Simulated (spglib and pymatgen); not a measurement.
```
CsRb3
1.0
    0.00000     5.84842     5.84842
    5.84842     0.00000     5.84842
    5.84842     5.84842     0.00000
Cs Rb
1 3
Direct
  0.00000   0.00000   0.00000
  0.25000   0.25000   0.25000
  0.75000   0.75000   0.75000
  0.50000   0.50000   0.50000
```

### Question
Give the reciprocal lattice vectors (with 2π) and the volume of the Brillouin zone.

### Answer
rows in 1/Å:
```
-0.5372   0.5372   0.5372
 0.5372  -0.5372   0.5372
 0.5372   0.5372  -0.5372
```

Zone volume 0.6200 Å⁻³.

### Question
Reduce the Γ-centred 4×4×4 Monkhorst–Pack mesh by symmetry and time reversal: how many points are left?

### Answer
8 of 64.

### Question
Which high-symmetry points and path would a band plot use?

### Answer
One answer among several that fit: the path of Hinuma et al. (seekpath, lattice type cF2): Γ–X, X–U, K–Γ, Γ–L, L–W, W–X.

```
point      k1      k2      k3
-----  ------  ------  ------
Γ      0.0000  0.0000  0.0000
X      0.5000  0.0000  0.5000
U      0.6250  0.2500  0.6250
K      0.3750  0.3750  0.7500
L      0.5000  0.5000  0.5000
W      0.5000  0.2500  0.7500
```

Coordinates from mp-1185559 of the Materials Project (computed, not measured). By spglib and pymatgen, symprec 0.01 Å.
